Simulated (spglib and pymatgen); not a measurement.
# Rb3YF6: a form to analyse

A powder of Rb3YF6 is cubic.

Simulated powder pattern, Cu Kα, λ = 1.54184 Å (kinematic, ideal powder, no thermal factors, no anomalous dispersion; the 18 strongest lines at most, above 1 %, up to 2θ = 90°):

```csv
2θ (°),I/Imax (%)
16.09,1.2
18.59,2.8
26.41,100
32.50,5.0
37.70,42
46.62,41
54.38,26
61.45,20
68.06,8.2
74.38,22
80.52,3.7
86.54,11
```

Q: Index the lines and give the lattice centring and cell parameters.

A: With 1/d² = (h² + k² + l²)/a², the values of sin²θ stand in the ratios 3 : 4 : 8 : 12 : 16 : 24 : 32 : 40 : 48 : 56 : 64 : 72. Centring F, a = 9.544 Å, b = 9.544 Å, c = 9.544 Å, α = 90.00°, β = 90.00°, γ = 90.00°. Lines: 16.09° (111), 18.59° (200), 26.41° (220), 32.50° (222), 37.70° (400), 46.62° (422), 54.38° (440), 61.45° (620), 68.06° (444), 74.38° (642), 80.52° (800), 86.54° (822)+(660). The structure behind the pattern has space group Fm-3m (No. 225); the lines alone need not fix it.

Structure: Materials Project mp-1113917, relaxed with DFT. Worked out with spglib and pymatgen to 0.01 Å.
